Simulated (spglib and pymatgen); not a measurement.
The cell below is in an arbitrary setting: basis, origin, orientation and order of atoms are not standard.

```cif
data_Cs6I18Mo4
_chemical_formula_sum 'Cs6 I18 Mo4'
_space_group_name_H-M_alt 'P 1'
_space_group_IT_number 1
_cell_length_a 8.44487
_cell_length_b 22.13313
_cell_length_c 22.13313
_cell_angle_alpha 141.410
_cell_angle_beta 79.002
_cell_angle_gamma 67.570
loop_
_space_group_symop_operation_xyz
  'x, y, z'
loop_
_atom_site_label
_atom_site_type_symbol
_atom_site_fract_x
_atom_site_fract_y
_atom_site_fract_z
_atom_site_occupancy
Cs1 Cs 0.96383 0.69854 0.49082 1
Cs2 Cs 0.59539 0.06698 0.49082 1
Cs3 Cs 0.77961 0.54943 0.15749 1
Cs4 Cs 0.27961 0.04943 0.15749 1
Cs5 Cs 0.09539 0.90032 0.82416 1
Cs6 Cs 0.46383 0.53188 0.82416 1
I1 I 0.96799 0.53904 0.80150 1
I2 I 0.43401 0.07302 0.33549 1
I3 I 0.09122 0.05982 0.51348 1
I4 I 0.12521 0.38182 0.33549 1
I5 I 0.76495 0.05920 0.16726 1
I6 I 0.26495 0.05432 0.66238 1
I7 I 0.15919 0.52584 0.97950 1
I8 I 0.29426 0.53966 0.14772 1
I9 I 0.27961 0.54454 0.65261 1
I10 I 0.46799 0.21704 0.97950 1
I11 I 0.65919 0.84784 0.80150 1
I12 I 0.77961 0.05432 0.66238 1
I13 I 0.93401 0.21704 0.97950 1
I14 I 0.40002 0.75102 0.51348 1
I15 I 0.79426 0.54454 0.65261 1
I16 I 0.90002 0.07302 0.33549 1
I17 I 0.62521 0.52584 0.97950 1
I18 I 0.59122 0.38182 0.33549 1
Mo1 Mo 0.20659 0.45578 0.49082 1
Mo2 Mo 0.70659 0.28912 0.82416 1
Mo3 Mo 0.85263 0.14308 0.82416 1
Mo4 Mo 0.35263 0.30974 0.49082 1
```

Problem. What is the symmetry of this crystal? Give space group, standard cell and sites.

Solution. Hexagonal, point group 6/mmm, Pearson symbol hP28; the primitive cell holds 28 atoms. Sites, in one of the equivalent choices of origin:

Space group P6₃/mmc (No. 194); a = b = 8.445 Å, c = 20.459 Å, α = β = 90.00°, γ = 120.00°

```csv
atom,site,symmetry,x,y,z
Cs,4f,3m.,0.3333,0.6667,0.0658
Cs,2b,-6m2,0.0000,0.0000,0.2500
Mo,4f,3m.,0.6667,0.3333,0.1770
I,12k,.m.,0.3560,0.1780,0.0956
I,6h,mm2,0.5049,0.0098,0.2500
```

Structure: Materials Project mp-571531, relaxed with DFT. Analysis: spglib and pymatgen, 0.01 Å.
